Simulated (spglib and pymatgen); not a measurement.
A powder of MnS is hexagonal.

Simulated powder pattern, Cu Kα, λ = 1.54184 Å (kinematic, ideal powder, no thermal factors, no anomalous dispersion; the 18 strongest lines at most, above 1 %, up to 2θ = 90°):

```csv
2θ (°),I/Imax (%)
26.02,100
28.14,56
29.65,86
38.70,34
45.91,76
50.75,72
53.53,11
54.72,45
55.61,13
61.56,7.6
70.82,24
73.13,8.4
74.89,9.6
77.11,1.8
80.09,6.7
80.80,16
84.98,11
88.61,27
```

Question: What lattice and cell parameters give these lines?

Answer: Centring P, a = b = 3.954 Å, c = 6.343 Å, α = β = 90.00°, γ = 120.00°. Lines: 26.02° (1 0 -1 0), 28.14° (0002), 29.65° (1 0 -1 1), 38.70° (1 0 -1 2), 45.91° (1 1 -2 0), 50.75° (1 0 -1 3), 53.53° (2 0 -2 0), 54.72° (1 1 -2 2), 55.61° (2 0 -2 1), 61.56° (2 0 -2 2), 70.82° (2 0 -2 3), 73.13° (2 1 -3 0), 74.89° (2 1 -3 1), 77.11° (1 1 -2 4), 80.09° (2 1 -3 2), 80.80° (1 0 -1 5), 84.98° (3 0 -3 0), 88.61° (2 1 -3 3). The structure behind the pattern has space group P6₃mc (No. 186); the lines alone need not fix it.

Coordinates from mp-2562 of the Materials Project (computed, not measured). By spglib and pymatgen, symprec 0.01 Å.
